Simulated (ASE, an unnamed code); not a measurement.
Li2O (antifluorite type), a model cell with F and charge-balancing vacancies on random sites, cell Li62O30F2, started from the crystal [in the CHGNet run: it stayed crystalline; mean temperature 681 K (target 700 K); density 1.82 g/cm³, volume +9 % from the start crystal's; mean pressure 1.0 GPa against a target of 0], 700 K. 6 frames were taken from MD with the machine-learned potential CHGNet 0.3.0 in ASE and computed both with PBE (unnamed code) and with the machine-learned potential CHGNet 0.3.0.

- plane-wave cutoff: 420 eV
- k-points: Γ only
- Fermi-Dirac width: 0.060 eV
- spin: not polarised; no spin-orbit coupling

The cell was prepared with CHGNet: settle: 800 steps of 1.5 fs, 700 K, Langevin with a Berendsen-type barostat every 10 steps; hold: 300 steps, 700 K, NVT (Langevin) at the mean cell. A crystal that survives a few picoseconds in a small periodic cell needn't be the stable phase at this temperature. Nuclei are classical, so zero-point motion is missing. On the run's last frame a denser k-mesh moved the forces by 0.003 eV/Å rms, the static pressure by -0.02 GPa and the free energy by -2 meV/atom, which is about how far such values are converged.

How well does the machine-learned potential reproduce the DFT forces, energies and pressure here?


- rms force component in DFT: 0.67 eV/Å
- rms force difference, CHGNet less DFT: 0.124 eV/Å
- relative force difference: 19 %
- slope of CHGNet against DFT forces: 0.86
- rms difference of relative energies: 1.1 meV/atom
- spread of DFT energies over the frames: 2.5 meV/atom
- static pressure, CHGNet less DFT: +1.10 GPa
- force difference by element: F 0.147, Li 0.135, O 0.094 eV/Å
Forces are off by 19 % of their rms size. The potential was trained on another code's PBE and PBE+U relaxation paths of database crystals (MPtrj), so part of the difference is that of settings: a denser k-mesh moves the DFT forces of one frame by 0.003 eV/Å rms and its pressure by -0.02 GPa.
